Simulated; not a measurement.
**By hand: energy of the free Nb3Cl8(0001) layer (cell A) over Nb3Cl8 (P-3m1)**

Subject: the energy of the free Nb3Cl8(0001) layer (cell A) over Nb3Cl8 (P-3m1). Reaction: Nb3Cl8 (P-3m1) → cell A. Negative: the products are lower in energy. The value is per atom of the right-hand side.

A: a layer of Nb3Cl8 (P-3m1), 11 atoms, hexagonal cell of 6.73 Å (39.2 Å²), symmetry P3m1 within 0.02 Å, 3.5 Å thick under 16 Å of vacuum, in-plane vectors held at the crystal's; planes from bottom to top: Cl4 | Nb3 | Cl3 | Cl; all atoms within 0.5 Å of the crystal's sites, so no reconstruction; the host is a cell whose start was taken from, or built on, an entry of a structure database, and that this text hasn't matched to a measured one; spin state with PBE: parallel moments, net moment 0.9 μB a cell.

Setting: static, neutral cells (PAW) whose structures rest at the PBE+D3(BJ) level. The program runs with its default PAW set. Other levels take these structures. The lattices are those relaxed with PBE+D3(BJ), so at other levels the solids can be strained. A dispersion term (D3(BJ), or D4 for r2SCAN) was computed beside these levels and is taken off wherever the name lacks it. The d electrons get no Hubbard U. No search over spin orders was made beyond those shown. Where moments are parallel, another order may lie lower. The state moves with the level: Nb3Cl8 (P-3m1) has a net moment of 2.0 μB with r2SCAN and 1.8 μB with PBE.

Total energies of the cells in eV, at zero smearing width. They compare only within one column; the weights balance every element.

| cell | atoms | weight | r2SCAN |
|---|---|---|---|
| A: Nb3Cl8(0001) layer | 11 | +1 | -22376.33741 |
| Nb3Cl8 (P-3m1) | 22 | −1/2 | -44752.85848 |

r2SCAN: (-22376.33741) − 1/2 × (-44752.85848) = 0.092 eV; dividing by 11 atoms gives 8 meV/atom.
